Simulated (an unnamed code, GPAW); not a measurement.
# Cutoff, mesh and smearing for Al2SeTe bilayer, AB, part 2 of 2

Wanted: a convergence study on the slab Al2SeTe bilayer, AB. Where a layer proves gapped, the work function hangs on where the smearing puts the Fermi level, and the band edges take its place.

GPAW 26.7.0 and the unnamed code; unnamed-code plane waves; layer without images along its normal, relaxation of atoms and in-plane cell, with D3(BJ) dispersion (the session's first sound run).

So far, upper work function (eV): step 3 (plane waves, PBE) 4.68; step 6 (cutoff 700 eV) 4.68; step 9 (k mesh 14×14) 4.68; step 10 (scheme marzari-vanderbilt, smearing 0.2 eV) 5.27.

### 12. Without the dipole layer

The dipole layer is taken out and the cell repeats along the normal.

run.py

```python
import json
import numpy as np
from ase import Atoms
from gpaw import GPAW, PW

slab = Atoms(
    ['Te', 'Al', 'Al', 'Se', 'Te', 'Al', 'Al', 'Se'],
    positions=[
        [-0.00000, 2.25268, 8.00000],
        [0.00000, 0.00000, 9.36684],
        [0.00000, 0.00000, 11.92138],
        [-0.00000, 2.25268, 13.01400],
        [1.95087, 1.12634, 16.31962],
        [-0.00000, 2.25268, 17.68627],
        [-0.00000, 2.25268, 20.24158],
        [1.95087, 1.12634, 21.33544]],
    cell=[[3.90175, -0.0, -0.0], [-1.95087, 3.37901, 0.0], [-0.0, 0.0, 29.3354]],
    pbc=[True, True, True])

slab.calc = GPAW(mode=PW(400), xc='PBE', kpts={'size': (9, 9, 1), 'gamma': True},
                 occupations={'name': 'fermi-dirac', 'width': 0.05}, nbands='140%',
                 convergence={'density': 1e-05}, maxiter=200,
                 symmetry={'tolerance': 1e-3}, txt='slab.txt')
result = {}
energy = slab.get_potential_energy()
fermi = slab.calc.get_fermi_level()
v = slab.calc.get_electrostatic_potential().mean((0, 1)) - fermi
n = slab.calc.get_pseudo_density().mean((0, 1))
L = slab.cell[2, 2]
z = np.arange(len(v)) * L / len(v)
low, high = slab.positions[:, 2].min(), slab.positions[:, 2].max()
below, above = np.interp([low - 5.8, high + 5.8], z, v)
slopes = [np.interp(x, z, np.gradient(v, z)) for x in (low - 5.8, high + 5.8)]
eps = np.array([[slab.calc.get_eigenvalues(k, s) for k in range(len(slab.calc.get_ibz_k_points()))]
                for s in range(slab.calc.get_number_of_spins())]) - fermi
top, bottom = eps[eps < 0].max(), eps[eps > 0].min()
dipole = slab.get_dipole_moment()[2]
print(f'energy {energy:.4f} eV, Fermi level {fermi:.4f} eV, dipole {dipole:.5f} e A')
print(f'potential 5.8 A off the faces, from the Fermi level: lower {below:.4f} eV, upper {above:.4f} eV')
print(f'slope of the potential there: lower {slopes[0]:.5f}, upper {slopes[1]:.5f} eV/A')
print(f'nearest levels on the mesh: {top:.4f} and {bottom:.4f} eV')
print('magnetic moment', round(slab.get_magnetic_moment(), 3))
result.update(energy=energy, fermi=fermi, dipole=dipole, below=below, above=above, slopes=slopes, edges=[top, bottom],
              z=z.tolist(), v=v.tolist(), n=n.tolist(), positions=slab.positions.tolist(),
              forces=slab.get_forces(apply_constraint=False).tolist(), moments=slab.get_magnetic_moments().tolist())
json.dump(result, open('result.json', 'w'))
```

On the command line:

```
OMP_NUM_THREADS=1 OPENBLAS_NUM_THREADS=1 python run.py
```

The run finished with changed settings (dipole = false and pbc_z = true); it serves as a test.

Side by side:

| quantity | this run | sound run | difference |
| --- | --- | --- | --- |
| dipole along the normal (e·Å) | -0.040081 | -0.021042 | -0.0190 |
| upper work function (eV) | 4.5793 | 4.6817 | -0.102 |
| lower work function (eV) | 4.4981 | 4.4017 | 0.0964 |
| upper ionisation energy (eV) | 5.2808 | 5.3745 | -0.0937 |

One result that differs is the dipole along the normal, -0.0401 e·Å against -0.0210 e·Å.

### 13. Side by side

Results are gathered.

This step: comparison of work functions, dipole (GPAW 26.7.0).

Ladder, by row:

| step | code | work function, upper (eV) | work function, lower (eV) | dipole (e Å) |
| --- | --- | --- | --- | --- |
| pw | GPAW | 4.682 | 4.402 | -0.02104 |
| ecut200 | GPAW | 4.689 | 4.39 | -0.022 |
| ecut300 | GPAW | 4.683 | 4.397 | -0.02151 |
| ecut700 | GPAW | 4.68 | 4.403 | -0.0208 |
| k3 | GPAW | 4.568 | 4.263 | -0.02287 |
| k5 | GPAW | 4.666 | 4.38 | -0.0215 |
| k14 | GPAW | 4.677 | 4.397 | -0.02105 |
| smear | GPAW | 5.27 | 5.019 | -0.01894 |
| nodip | GPAW | 4.579 | 4.498 | -0.04008 |

### 14. A changed run

One more run, with changed settings.

This step: GPAW, PAW setups; slab in vacuum (GPAW 26.7.0).

run.py, as its differences from that of step 12:

```diff
@@ -17,7 +17,8 @@
     cell=[[3.90175, -0.0, -0.0], [-1.95087, 3.37901, 0.0], [-0.0, 0.0, 29.3354]],
-    pbc=[True, True, True])
+    pbc=[True, True, False])
 
 slab.calc = GPAW(mode=PW(400), xc='PBE', kpts={'size': (9, 9, 1), 'gamma': True},
-                 occupations={'name': 'fermi-dirac', 'width': 0.05}, nbands='140%',
-                 convergence={'density': 1e-05}, maxiter=200,
+                 occupations={'name': 'fermi-dirac', 'width': 0.05}, nbands='80%',
+                 convergence={'density': 1e-05}, maxiter=100,
+                 poissonsolver={'dipolelayer': 'xy'},
                  symmetry={'tolerance': 1e-3}, txt='slab.txt')
```

The run ended with an error.

The program's message: “ValueError: Too few bands! Electrons: 36.0, bands: 80%”

The change that led to it: nbands = "80 % of the filled bands".

### 15. Summary of results

| Property | Result |
| --- | --- |
| work function, upper and lower face (Fermi level placed in the gap by the smearing) | 4.682 and 4.402 eV |
| ionisation energy from the upper face (highest filled level on the mesh) | 5.37 eV |
| electron affinity from the upper face (lowest empty Kohn-Sham level on the mesh) | 3.99 eV |
| dipole along the normal | -0.0210 e Å |

In words: With plane waves and PBE the ionisation energy from the upper face is 5.37 eV and the Kohn-Sham electron affinity 3.99 eV. The two faces differ by 0.28 eV, the step that the slab's dipole makes (e p/(ε0 A) gives 0.29 eV), so the dipole layer is needed. The levels nearest the Fermi level on the mesh lie 1.38 eV apart, so the slab is gapped there: the smearing puts the Fermi level inside the gap, and from either face the ionisation energy is the work function plus 0.69 eV. Both are Kohn-Sham levels on the mesh, and semilocal gaps are too small, so the affinity tends to come out too large and the ionisation energy too small. Work functions of a gapped slab move with the place of the Fermi level in the gap; over the runs without a planted fault the highest filled level on the mesh lies 5.28 (nodip) to 5.38 eV (k14) under the upper vacuum level. The layers' spacing was relaxed with a D3(BJ) dispersion term, which the later single points do not need. With elements this heavy, spin-orbit coupling can move band edges by tenths of an eV. The layer's cell and atoms come from the relaxation; spin-orbit coupling and temperature are left out.

[Logs are printed without paths, hosts, clocks, repeated set-up lines and the standing remarks that a program may print on its own settings, such as how far it seeks lower states.]

[Hosts, paths, dates, database ids (printed as entryN), source tags and the programs' standing remarks are cut or masked in the printed files.]
